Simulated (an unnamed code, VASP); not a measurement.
# Cross-check of AlTe (Al2Te2 monolayer) between VASP and the unnamed code

One calculation is typed for both programs; each brings its own data sets. How far apart do they land? Of the first pair: The structure shown is the start of the unnamed-code relaxation below; VASP solves that cell, so the two are compared at the walk's first step.

Method: plane waves, with VASP 6.6.1 beside it; PBE with D3(BJ), in the unnamed code.

## (1) Starting point

The cell holds 4 atoms: 2 Te and 2 Al. Cell: a = 4.087 Å, b = 4.087 Å, c = 40.397 Å, α = 90.0°, β = 90.0°, γ = 120.0°. Vacuum lies along c.

## (2) the unnamed code: relaxation, PBE with D3(BJ)

The unnamed code runs on its default PAW (the set named soft_2) files.

The two programs are compared at the cell with which this relaxation starts, whose forces are those of its first step.

input.yaml

```yaml
crystal:
  lattice:
    - [4.0872, 0.0, 0.0]
    - [-2.0436, 3.5396190303, 0.0]
    - [0.0, 0.0, 40.3968387889]
  atoms:
    - { symbol: Te, position: [0.3333333333, 0.6666666667, 0.4418662582] }
    - { symbol: Al, position: [0.0, 0.0, 0.4700471612] }
    - { symbol: Al, position: [0.0, 0.0, 0.5299528388] }
    - { symbol: Te, position: [0.3333333333, 0.6666666667, 0.5581337418] }
  periodic: [true, true, false]
kpoints:
  mp_grid: { grid: [12, 12, 1] }
hamiltonian:
  xc: pbe
  dispersion: d3bj
scf:
  occupations: { method: fermi_dirac, width: 0.05 }
  convergence: { dr2_threshold: 1.0e-09 }
relax:
  f_tol: 0.004
  max_steps: 90
  cell: {}
output:
  write_potential: true
  write_density: true
  volumetric_format: npy
```

Command:

```console
$ dft run input.yaml --threads 4 --pin off --max-ram 16384MiB --backend cpu --events-out ev --progress --plain --runs-dir out
```

Numbers of over 12 decimals in the logs are rounded to 6 here.

Output:

```text
Warning: relax.cell: scf.convergence.dr2_threshold = 1e-9 eV is looser than the 1.85187696828e-10 eV advised for a relaxation that steers and ends on the stress (1e-10 eV for each atom of the cell: 4, times the square of relax.cell.stress_2d_tol = 0.05 N/m over 14.7 Å (the atoms' height at the walk's start and 5 Å past either face), 3.402e-2 GPa, over a crystal's default 0.05). What an SCF threshold leaves in a stress goes as its square root, and in the free energy as the threshold itself, and one threshold admits the most on a small cell: [figures from the program's tests cut] Set scf.convergence.dr2_threshold to 1.85187696828e-10 eV or tighter. [rest of the remark cut]
Engine: dft, aarch64-unknown-linux-gnu
Pseudopotentials: kind: paw
Pseudopotential: Te, paw, valence charge 16, recommended cutoff 420 eV (normal), Te.paw
Pseudopotential: Al, paw, valence charge 3, recommended cutoff 420 eV (normal), Al.paw
Functional definition: PBE
  parameter kappa = 0.804
  parameter beta = 0.066725
  exchange = pbe_x(kappa = kappa, mu = beta*pi^2/3)
  correlation = pbe_c(beta = beta)
Crystal: 4 atoms, lattice volume = 584.426 Å³
Basis set: ecut = 420 eV, 11367 PW (Γ), exchange–correlation on 60×60×576 points (8 copies of the dense FFT grid, shifted against one another)
Bands: 23, of which v1, the nominal top of the filled ones, is band 19 counted from 1 (18 counted from 0)
Symmetry: 12 space group operations
Space group: P-6m2 (ITA 187), of the structure as read, at distance tolerance 8.4e-5 Å
k-points: 19 of 144 (time reversal used)
Non-local potential: Te, projectors of the file, l = 0: 2, l = 1: 2, l = 2: 2, l = 3: 2
Non-local potential: Al, projectors of the file, l = 0: 2, l = 1: 2, l = 2: 1
PAW form: soft (Blöchl's): semilocal exchange-correlation on the pseudo side does not see the compensation charge
PAW one-centre angular grid: Te, 590 points (default); XC on 64 Gauss nodes
PAW one-centre angular grid: Al, 110 points (default); XC on 64 Gauss nodes
Initial density: superposition of atomic densities (neutral atoms: chi_scale 0, normalization atom), corrected by the library's trained network
Initial wavefunctions: pseudopotential atomic-orbital guess
Functional: x = pbe(κ = 0.804, μ = 0.219515), c = pbe(β = 0.066725)
SCF iter   1: F=—  HF=-15037.174749 eV  |F-HF|=—  |Δ(HF+E_count)|=         —  Δρ=9.11e-4  dr2=1.76e-2  ethr=1.77e-3  ⟨swp⟩=14.1  Hψ=3385  notcnv=0
preconditioner: auto → Resta (q_TF=auto, 1.730 Å⁻¹)  ε∞=1.7  [insulator: Δε(μ)=1.406 eV  Ē_g=7.943 eV  σ=0.050 eV  W_gap=1.00  n_scr=22 (ndim 8)  ℏωp=6.5 eV  f_vac=0.772  D(μ)=0.00/eV (n_scr^D=0)  ε∞_Penn≈1.7  vacuum switching on, ρ_ref=4.6e-3 e/Å³]
SCF iter   2: F=—  HF=-15037.172902 eV  |F-HF|=—  |Δ(HF+E_count)|=   1.85e-3  Δρ=5.35e-4  dr2=5.38e-3  ethr=4.64e-5  ⟨swp⟩=4.2  Hψ=1322  notcnv=0
SCF iter   3: F=—  HF=-15037.172352 eV  |F-HF|=—  |Δ(HF+E_count)|=   5.50e-4  Δρ=2.28e-4  dr2=7.18e-4  ethr=1.42e-5  ⟨swp⟩=3.7  Hψ=849  notcnv=0
SCF iter   4: F=—  HF=-15037.172736 eV  |F-HF|=—  |Δ(HF+E_count)|=   3.84e-4  Δρ=9.21e-5  dr2=8.52e-5  ethr=1.89e-6  ⟨swp⟩=2.6  Hψ=677  notcnv=0
SCF iter   5: F=—  HF=-15037.172973 eV  |F-HF|=—  |Δ(HF+E_count)|=   2.37e-4  Δρ=2.87e-5  dr2=7.40e-6  ethr=2.24e-7  ⟨swp⟩=3.5  Hψ=764  notcnv=0
SCF iter   6: F=—  HF=-15037.172982 eV  |F-HF|=—  |Δ(HF+E_count)|=   9.17e-6  Δρ=7.15e-6  dr2=4.61e-7  ethr=1.95e-8  ⟨swp⟩=3.1  Hψ=941  notcnv=0
SCF iter   7: F=—  HF=-15037.173024 eV  |F-HF|=—  |Δ(HF+E_count)|=   4.21e-5  Δρ=2.37e-6  dr2=5.60e-8  ethr=1.21e-9  ⟨swp⟩=3.0  Hψ=938  notcnv=0
SCF iter   8: F=—  HF=-15037.173024 eV  |F-HF|=—  |Δ(HF+E_count)|=   3.99e-8  Δρ=6.69e-7  dr2=4.13e-9  ethr=1.47e-10  ⟨swp⟩=3.9  Hψ=997  notcnv=0
SCF iter   9: F=-15037.173024 eV  HF=-15037.173024 eV  |F-HF|=6.58e-10  |Δ(HF+E_count)|=   1.74e-9  Δρ=7.42e-8  dr2=6.99e-11  ethr=2.63e-12  ⟨swp⟩=12.2  Hψ=3190  notcnv=0
SCF 1 converged in 9 iterations: F = -15037.173024 eV  dr2 = 6.99e-11
  greatest PAW one-centre occupation: 0.998 electrons in one spin orbital (limit 2), on the Te atom at site 3 (counted from 0), in its partial waves of l = 2
relax step   1: F+E_penalty+E_count = -15037.17302421 eV  Δ(F+E_penalty+E_count) = +0.000e0 eV  max|allowed force component| = 9.119e-1 eV/Å  Δτ_max = 0.0000 Å  P = +1.913 N/m  Ω = 584.426 Å³  fix = [c, alpha, beta]  reactions: c +0.000 N/m  (9 SCF iters, accepted)
[...]
relax step   4: F+E_penalty+E_count = -15037.36681129 eV  Δ(F+E_penalty+E_count) = -2.349e-3 eV  max|allowed force component| = 3.375e-3 eV/Å  Δτ_max = 0.0130 Å  P = -0.063 N/m  Ω = 578.763 Å³  energy of the carried Pulay correction = +2.083e-4 eV  fix = [c, alpha, beta]  reactions: c -0.000 N/m  (7 SCF iters, accepted)
[...]
relax step   5: F+E_penalty+E_count = -15037.36690283 eV  Δ(F+E_penalty+E_count) = -9.155e-5 eV  max|allowed force component| = 3.082e-3 eV/Å  Δτ_max = 0.0026 Å  P = -0.010 N/m  Ω = 577.862 Å³  energy of the carried Pulay correction = +2.416e-4 eV  fix = [c, alpha, beta]  reactions: c -0.000 N/m  (6 SCF iters, accepted)
[...]
relax step   6: F+E_penalty+E_count = -15037.36667532 eV  Δ(F+E_penalty+E_count) = +2.275e-4 eV  max|allowed force component| = 3.074e-3 eV/Å  Δτ_max = 0.0000 Å  P = -0.012 N/m  Ω = 577.862 Å³  fix = [c, alpha, beta]  reactions: c -0.000 N/m  stress off target by 1.18e-2 N/m on what of the cell is left free  SCF on the basis re-selected at this cell (its energy is not comparable with the rows above)  (4 SCF iters)
basis re-selected at this cell: Δ(F+E_penalty+E_count) = +2.275e-4 eV, ΔP = -0.002 N/m vs the last step (what re-selecting the basis moved, of the pressure what is left beyond the Pulay correction that the steps carried, after the strain that the cell walked since its last selection, with what the two solves' SCF thresholds leave and, on support functions, any second-order correction that the steps lacked; it is no m [...]
SCF converged after 4 iterations
Free energy (F): -15037.366675 eV
Harris-Foulkes:  -15037.366675 eV  (|F-HF|=1.16e-10)
Internal energy: -15037.366675 eV  (E = F + TS)
E sigma→0 (E₀):  -15037.366675 eV
Fermi energy:    -4.403558 eV
--- Per-component energies (eV) ---
  E_band       = -999.333577
  E_kinetic    = 404.264456
  E_local      = -69767.020494  (includes V_loc(G=0)·N_el)
  E_nonlocal   = -598.544619
  E_hartree    = 34997.230361
  E_xc         = -326.247316
  E_vxc        = -263.718266  (∫ρ·V_xc dr)
  E_paw        = -10260.294508  (= ΣΔE_a)
  E_vpaw       = -768.773559  (= ΣTr[D̂ρ^β])
  E_aug_tail   = -0.000379  (compensation charges beyond the density's cutoff)
  E_ewald      = 30514.185729
  E_disp       = -0.939904  (pairwise vdW)
  E_smearing   = -0.000000  (= −TS)
  E_closure    = -0.000000  (closes the sum)
  Σ components = -15037.366675   (vs F -15037.366675, Δ=0.00e0)
--- Forces (eV/Å), atoms counted from 1 ---
  atom   1  Te    -0.00000000    -0.00000000    -0.00009203
  atom   2  Al    -0.00000000    -0.00000000     0.00307411
  atom   3  Al     0.00000000    -0.00000000    -0.00307411
  atom   4  Te     0.00000000    -0.00000000     0.00009203
  max |Σ_I F_I| component: 1.33e-16 eV/Å
--- 2D stress c σ (N/m, compression-positive) ---
       -0.011813       0.000000       0.000000
       -0.000000      -0.011813      -0.000000
        0.000000      -0.000000      -0.000000
  P = ½ c Tr σ = -0.0118 N/m
--- Band table (eV; the first three rows and the last of 19) ---
  k-point 0: bands = [... 15 lower, -5.7809, -5.6602, -5.6602, -5.4729, -2.6896, -2.3925, -1.5507, -1.5507]
  k-point 1: bands = [... 15 lower, -6.1711, -5.8986, -5.7676, -5.3968, -2.2705, -2.1202, -1.6209, -1.4062]
  k-point 2: bands = [... 15 lower, -7.0333, -6.1805, -6.0295, -5.3906, -2.5544, -1.9863, -1.1189, -0.9651]
  k-point 18: bands = [... 15 lower, -8.5857, -7.2459, -6.6924, -6.5318, -3.4610, -2.0938, -1.3213, -0.6956]
--- Relaxed structure (5 steps of the walk, 5 accepted, 1 SCFs on fresh bases) ---
  F+E_penalty+E_count = -15037.36667532 eV   max|allowed force component| = 3.074e-3 eV/Å   (the final SCF, on the basis selected at the relaxed cell)
  cell:  # Å, volume = 577.8623 Å³
    - [4.064182, 0.0, 0]
    - [-2.032091, 3.519685, 0]
    - [0, 0, 40.3968387889]
  atoms:
    - { symbol: Te, position: [0.333333, 0.666667, 0.436519] }
    - { symbol: Al, position: [2.9481164011244724e-19, -2.7755575615628907e-17, 0.468435] }
    - { symbol: Al, position: [-2.948116401124334e-19, -2.7755575615628907e-17, 0.531565] }
    - { symbol: Te, position: [0.333333, 0.666667, 0.563481] }
```

Run time: 36 s. Hardware: 4 threads of Arm Neoverse V1, shared host; peak memory 0.9 GiB.

## (3) VASP: single point, PBE with D3(BJ), start cell, pair 1

The same cell, functional, mesh and smearing now go to VASP, with its own data sets.

Lines of VASP's logs that name or quote its potential files are left out.

INCAR

```
SYSTEM = AlTe
PREC = Accurate
ENCUT = 400
EDIFF = 1E-06
NELM = 120
ISMEAR = -1
SIGMA = 0.05
LREAL = .FALSE.
ALGO = Normal
GGA = PE
IVDW = 12
NBANDS = 15
LORBIT = 11
LWAVE = .FALSE.
LCHARG = .FALSE.
ISIF = 2
LDIPOL = .TRUE.
IDIPOL = 3
DIPOL = 0.5 0.5 0.5
LVHAR = .TRUE.
LASPH = .TRUE.
GGA_COMPAT = .FALSE.
EFERMI = MIDGAP
NELMDL = -8
```

POSCAR

```
AlTe
1.0
    4.0872000000      0.0000000000      0.0000000000
   -2.0436000000      3.5396190000      0.0000000000
    0.0000000000      0.0000000000     40.3968390000
Te Al
2 2
Direct
    0.3333333333      0.6666666667      0.4418662559
    0.3333333333      0.6666666667      0.5581337441
    0.0000000000      0.0000000000      0.4700471490
    0.0000000000      0.0000000000      0.5299528263
```

KPOINTS

```
Automatic mesh
0
Gamma
12 12 1
0 0 0
```

PAW data sets: Te and Al (PBE family, release 64).

Command:

```console
$ mpirun -np 1 vasp_std
```

Output:

```text
[banner, memory and clock lines left out]
running    1 mpi-ranks, on    1 nodes
 distrk:  each k-point on    1 cores,    1 groups
 distr:  one band on    1 cores,    1 groups

 POSCAR found type information on POSCAR TeAl
 POSCAR found :  2 types and       4 ions
 LDA part: xc-table for (Slater+PW92), standard interpolation
 POSCAR, INCAR and KPOINTS ok, starting setup
 FFT: planning ... GRIDC
 FFT: planning ... GRID_SOFT
 FFT: planning ... GRID
 WAVECAR not read
 entering main loop
       N       E                     dE             d eps       ncg     rms          rms(c)
DAV:   1     0.107085877671E+03    0.10709E+03   -0.40605E+03   570   0.614E+02
DAV:   2    -0.306026857134E+01   -0.11015E+03   -0.10278E+03   919   0.116E+02
DAV:   3    -0.148427480175E+02   -0.11782E+02   -0.11687E+02   759   0.469E+01
DAV:   4    -0.152790220638E+02   -0.43627E+00   -0.43575E+00   788   0.112E+01
DAV:   5    -0.152927456873E+02   -0.13724E-01   -0.13723E-01   971   0.216E+00
DAV:   6    -0.152928741121E+02   -0.12842E-03   -0.12842E-03   854   0.197E-01
DAV:   7    -0.152928802903E+02   -0.61782E-05   -0.61785E-05   967   0.419E-02
DAV:   8    -0.152928803801E+02   -0.89817E-07   -0.89342E-07   669   0.504E-03    0.774E+00
DAV:   9    -0.151023012823E+02    0.19058E+00   -0.16148E-01   668   0.206E+00    0.440E+00
DAV:  10    -0.150259702084E+02    0.76331E-01   -0.28524E-01   731   0.254E+00    0.813E-01
DAV:  11    -0.150289467819E+02   -0.29766E-02   -0.23162E-02   738   0.846E-01    0.345E-01
DAV:  12    -0.150284406153E+02    0.50617E-03   -0.14530E-03   809   0.216E-01    0.169E-01
DAV:  13    -0.150283844866E+02    0.56129E-04   -0.16934E-03   731   0.210E-01    0.937E-02
DAV:  14    -0.150283992862E+02   -0.14800E-04   -0.16487E-04   773   0.676E-02    0.444E-02
[...]
DAV:  18    -0.150286637460E+02   -0.55628E-04   -0.51768E-06   731   0.806E-03    0.158E-02
DAV:  19    -0.150286872588E+02   -0.23513E-04   -0.19610E-06   726   0.489E-03    0.675E-03
DAV:  20    -0.150286981461E+02   -0.10887E-04   -0.56478E-07   565   0.271E-03    0.835E-04
DAV:  21    -0.150287148465E+02   -0.16700E-04   -0.40977E-07   579   0.177E-03    0.804E-04
DAV:  22    -0.150287204211E+02   -0.55747E-05   -0.83630E-08   614   0.823E-04    0.423E-04
DAV:  23    -0.150287249085E+02   -0.44874E-05   -0.10128E-07   551   0.817E-04    0.223E-04
DAV:  24    -0.150287261091E+02   -0.12005E-05   -0.11412E-08   565   0.369E-04    0.355E-04
DAV:  25    -0.150287268368E+02   -0.72771E-06   -0.44389E-09   509   0.223E-04
   1 F= -.16007994E+02 E0= -.16007994E+02  d E =-.194712E-06
```

Hardware: 1 MPI rank of Intel Xeon Platinum 8375C at 2.90GHz (Ice Lake), shared host.

[end of part 1 of 2]

[Lines on the potential files, build, host, timing and source positions are cut from VASP's logs without a mark.]

[Logs are printed without paths, hosts, clocks, repeated set-up lines and the standing remarks that a program may print on its own settings, such as how far it seeks lower states.]

[Hosts, paths, dates, database ids (printed as entryN), source tags and the programs' standing remarks are cut or masked in the printed files.]

[VASP runs that did not converge can be left out without a line of their own.]
